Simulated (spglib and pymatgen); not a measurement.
The cell below is in an arbitrary setting: basis, origin, orientation and order of atoms are not standard.

```cif
data_Fe2O6Sr3
_chemical_formula_sum 'Fe2 O6 Sr3'
_space_group_name_H-M_alt 'P 1'
_space_group_IT_number 1
_cell_length_a 3.89180
_cell_length_b 20.00427
_cell_length_c 10.37381
_cell_angle_alpha 15.383
_cell_angle_beta 79.189
_cell_angle_gamma 90.000
loop_
_space_group_symop_operation_xyz
  'x, y, z'
loop_
_atom_site_label
_atom_site_type_symbol
_atom_site_fract_x
_atom_site_fract_y
_atom_site_fract_z
_atom_site_occupancy
Fe1 Fe 0.89018 0.22023 0.22597 1
Fe2 Fe 0.89018 0.01779 0.22597 1
O1 O 0.39018 0.03400 0.22597 1
O2 O 0.39018 0.70402 0.22597 1
O3 O 0.89018 0.92301 0.22597 1
O4 O 0.39018 0.53400 0.22597 1
O5 O 0.89018 0.31501 0.22597 1
O6 O 0.39018 0.20402 0.22597 1
Sr1 Sr 0.89018 0.79911 0.22597 1
Sr2 Sr 0.89018 0.43891 0.22597 1
Sr3 Sr 0.89018 0.61901 0.22597 1
```

Problem. What is the symmetry of this crystal? Give space group, standard cell and sites.

Solution. Tetragonal, point group 4/mmm, Pearson symbol tI22; the primitive cell holds 11 atoms. Sites, in one of the equivalent choices of origin:

Space group I4/mmm (No. 139); a = b = 3.8918 Å, c = 20.0043 Å, α = β = γ = 90.00°

```csv
atom,site,symmetry,x,y,z
Sr,4e,4mm,0.0000,0.0000,0.3199
Sr,2b,4/mmm,0.0000,0.0000,0.5000
Fe,4e,4mm,0.0000,0.0000,0.1012
O,4e,4mm,0.0000,0.0000,0.1960
O,8g,2mm.,0.0000,0.5000,0.0850
```

The structure is the DFT-relaxed one (GGA, GGA+U or r2SCAN) of Materials Project entry mp-18924. By spglib and pymatgen, symprec 0.01 Å.
